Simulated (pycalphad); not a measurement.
## Phase fractions of Zn-3.854Sn (wt.%)

All values are pycalphad results on the COST 507 light-alloy database (1999) (1 atm), not direct measurements. The data set is of 1999 and partly superseded. Phase fractions are per mole of atoms.

| T (°C) | liquid | hcp (Zn) | bct (Sn) |
|---|---|---|---|
| 417 | 1.000 | - | - |
| 397 | 0.382 | 0.618 | - |
| 377 | 0.130 | 0.870 | - |
| 357 | 0.052 | 0.948 | - |
| 337 | 0.040 | 0.960 | - |
| 317 | 0.035 | 0.965 | - |
| 297 | 0.032 | 0.968 | - |
| 277 | 0.029 | 0.971 | - |
| 257 | 0.028 | 0.972 | - |
| 237 | 0.026 | 0.974 | - |
| 217 | 0.025 | 0.975 | - |
| 197 | - | 0.979 | 0.021 |
| 177 | - | 0.979 | 0.021 |
| 157 | - | 0.978 | 0.022 |
| 137 | - | 0.978 | 0.022 |
| 117 | - | 0.978 | 0.022 |
| 97 | - | 0.978 | 0.022 |
| 77 | - | 0.978 | 0.022 |
| 57 | - | 0.978 | 0.022 |
| 37 | - | 0.978 | 0.022 |
